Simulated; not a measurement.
Unnamed-code run on a (001) slab of In (cut from a parent of space group no. 139; 4 atoms in the cell): self-consistent single point.

Method: PBE (plane waves, PAW; the unnamed code).

```xyz
4
Lattice="3.2597 0.0000 0.0000 0.0000 3.2597 0.0000 0.0000 0.0000 21.4473" Properties=species:S:1:pos:R:3 pbc="T T T"
In     0.0000     0.0000     9.4824
In     1.6299     1.6299     7.0000
In     0.0000     0.0000    14.4473
In     1.6299     1.6299    11.9649
```

Reference input (self-consistent single point, DFT, PBE, plane waves, default PAW files): basis.ecutwfc = 420 eV; kpoints.mp_grid.grid = 9 9 1; hamiltonian.xc = pbe; hamiltonian.pseudopotentials = {kind: paw} (the program's default PAW files); scf.occupations.method = fermi_dirac; scf.occupations.width = 0.1 eV. This run's input differs from it in these lines:

Input for the unnamed code:
```diff
@@ -14,3 +14,3 @@
   mp_grid:
-    grid: [9, 9, 1]
+    grid: [26, 26, 1]
 hamiltonian:
```

Output, abridged:

```
SCF iter   1: F=—  HF=-22391.016608 eV  |F-HF|=—  |Δ(HF+E_count)|=         —  Δρ=1.27e-3  dr2=3.26e-2  ethr=1.77e-3  ⟨swp⟩=6.5  Hψ=14174  notcnv=0
all-band conjugate gradients solve this SCF's bands
preconditioner: auto → LDOS
SCF iter   2: F=—  HF=-22391.010184 eV  |F-HF|=—  |Δ(HF+E_count)|=   6.42e-3  Δρ=9.76e-4  dr2=3.79e-3  ethr=6.27e-5  ⟨swp⟩=2.8  Hψ=7206  notcnv=0  defer=9
SCF iter   3: F=—  HF=-22391.009416 eV  |F-HF|=—  |Δ(HF+E_count)|=   7.68e-4  Δρ=4.28e-4  dr2=5.75e-4  ethr=7.29e-6  ⟨swp⟩=2.0  Hψ=6224  notcnv=0  defer=9
SCF iter   4: F=—  HF=-22391.009266 eV  |F-HF|=—  |Δ(HF+E_count)|=   1.50e-4  Δρ=8.14e-5  dr2=1.49e-5  ethr=1.11e-6  ⟨swp⟩=2.0  Hψ=6040  notcnv=0  defer=9
SCF iter   5: F=—  HF=-22391.009324 eV  |F-HF|=—  |Δ(HF+E_count)|=   5.79e-5  Δρ=3.31e-5  dr2=4.40e-6  ethr=2.86e-8  ⟨swp⟩=2.0  Hψ=6159  notcnv=0  defer=8
SCF iter   6: F=-22391.009323 eV  HF=-22391.009323 eV  |F-HF|=7.81e-9  |Δ(HF+E_count)|=   7.09e-7  Δρ=4.40e-6  dr2=9.46e-8  ethr=1.92e-10  ⟨swp⟩=6.8  Hψ=18575  notcnv=0
SCF 1 converged in 6 iterations: F = -22391.009323 eV  dr2 = 9.46e-8
Free energy (F): -22391.009323 eV
Internal energy: -22390.949839 eV  (E = F + TS)
E sigma→0 (E₀):  -22390.979581 eV
Entropy (-TS):   -0.059484 eV (-14.871 meV/atom)
Fermi energy:    2.661840 eV
--- Forces (eV/Å), atoms counted from 1 ---
  atom   1  In     0.00000000     0.00000000     0.03809348
  atom   2  In     0.00000000     0.00000000    -0.06558223
  atom   3  In     0.00000000     0.00000000     0.06558223
  atom   4  In     0.00000000     0.00000000    -0.03809348
--- Stress (GPa, compression-positive) ---
       -0.295079       0.000000       0.000000
        0.000000      -0.295079       0.000000
        0.000000       0.000000       0.276500
  P = ⅓ Tr σ = -0.1046 GPa (-1.046 kbar)
  The stress holds the Pulay correction. Without it, at fixed plane waves, as pw.x and ABINIT print it: P = -0.1243 GPa
```

The run converged in 6 iterations. Against the reference run the free energy rises by 6.2 meV/atom and the largest force goes from 0.056 to 0.066 eV/Å.

The starting cell has typed, rounded lattice constants, without a prior relaxation at this level. The slab is cut from that crystal, and its faces are unrelaxed. Its lattice was rescaled by up to half a per cent.

Cost on one core of a shared machine: roughly 40 s.
